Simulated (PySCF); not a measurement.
Gas-phase reaction: 3 GaOH + 6 H → Ga(OH)₃ + 2 GaH₃

Energies from PySCF, thermal terms from the rigid-rotor harmonic-oscillator model, ideal gas at 1 bar. † marks an energy on the PBE0/def2-TZVP geometry and frequencies; other levels use their own. CCSD(T) freezes the core. 6-31G* has spherical d functions here. Open shells (unrestricted): H (multiplicity 2); the rest are closed-shell singlets. Ga: all electrons, no relativistic terms. GaOH, Ga(OH)₃, GaH₃: computed as isolated molecules; such fragments, hydroxides, amides, oligomers or adducts are transient or little studied in the gas. CCSD(T) isn't extrapolated to the basis-set limit; its ΔH°(298 K) is -1286.1 kJ in def2-SVP and -1340.9 kJ in def2-TZVPP. The harmonic model lacks anharmonicity and excited electronic states, which grow with temperature; levels with a mode under 35 cm⁻¹ are left out.

ΔH° and ΔS° at 298 K: CCSD(T)/def2-SVP† -1286 kJ, -677 J/K; HF/6-31G* -1021 kJ, -679 J/K; HF/def2-TZVP† -1028 kJ, -677 J/K.

**Question.** With the heat capacities included, give log10 K (1 bar) at 600, 1000, 1400, 1600, 2000 K from CCSD(T)/def2-SVP†, HF/6-31G*, HF/def2-TZVP†.

**Answer.** 
| T (K) | CCSD(T)/def2-SVP† | HF/6-31G* | HF/def2-TZVP† |
|---|---|---|---|
| 600 | 76.0 | 52.8 | 53.5 |
| 1000 | 30.5 | 16.5 | 17.0 |
| 1400 | 11.0 | 0.9 | 1.3 |
| 1600 | 4.9 | -4.0 | -3.6 |
| 2000 | -3.7 | -10.8 | -10.4 |
